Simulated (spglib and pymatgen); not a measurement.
Simulated powder pattern, Co Kα, λ = 1.79026 Å (kinematic, ideal powder, no thermal factors, no anomalous dispersion; the 14 strongest lines at most, above 1 %, up to 2θ = 90°):

```json
[
 {"2θ (°)": "4.17", "I/Imax (%)": "39"},
 {"2θ (°)": "20.98", "I/Imax (%)": "12"},
 {"2θ (°)": "27.64", "I/Imax (%)": "11"},
 {"2θ (°)": "30.15", "I/Imax (%)": "7.3"},
 {"2θ (°)": "32.21", "I/Imax (%)": "100"},
 {"2θ (°)": "44.04", "I/Imax (%)": "37"},
 {"2θ (°)": "47.64", "I/Imax (%)": "7.8"},
 {"2θ (°)": "48.27", "I/Imax (%)": "35"},
 {"2θ (°)": "53.17", "I/Imax (%)": "6.8"},
 {"2θ (°)": "59.22", "I/Imax (%)": "19"},
 {"2θ (°)": "67.38", "I/Imax (%)": "11"},
 {"2θ (°)": "73.50", "I/Imax (%)": "14"},
 {"2θ (°)": "79.78", "I/Imax (%)": "17"},
 {"2θ (°)": "87.12", "I/Imax (%)": "12"}
]
```

### Question
Which structure gives this pattern?
A. Dy4Te3S4, C2/m (No. 12), a = 6.7289 Å, b = 13.8533 Å, c = 6.7172 Å, α = γ = 90.00°, β = 103.29°
B. Bi3Te2S, P-3m1 (No. 164), a = b = 4.3786 Å, c = 24.5876 Å, α = β = 90.00°, γ = 120.00°
C. Bi2Te2S, R-3m, hexagonal axes (No. 166), a = b = 4.2774 Å, c = 31.2757 Å, α = β = 90.00°, γ = 120.00°
D. BiTeI, P3m1 (No. 156), a = b = 4.3957 Å, c = 7.2227 Å, α = β = 90.00°, γ = 120.00°

### Answer
B, Bi3Te2S, P-3m1 (No. 164), a = b = 4.3786 Å, c = 24.5876 Å, α = β = 90.00°, γ = 120.00°

Other candidates: Dy4Te3S4, DFT-relaxed, Materials Project mp-1095296; Bi2Te2S, DFT-relaxed, Materials Project mp-27910; BiTeI, DFT-relaxed, Materials Project mp-22965.

Coordinates from mp-1103410 of the Materials Project (computed, not measured). Analysis: spglib and pymatgen, 0.01 Å.
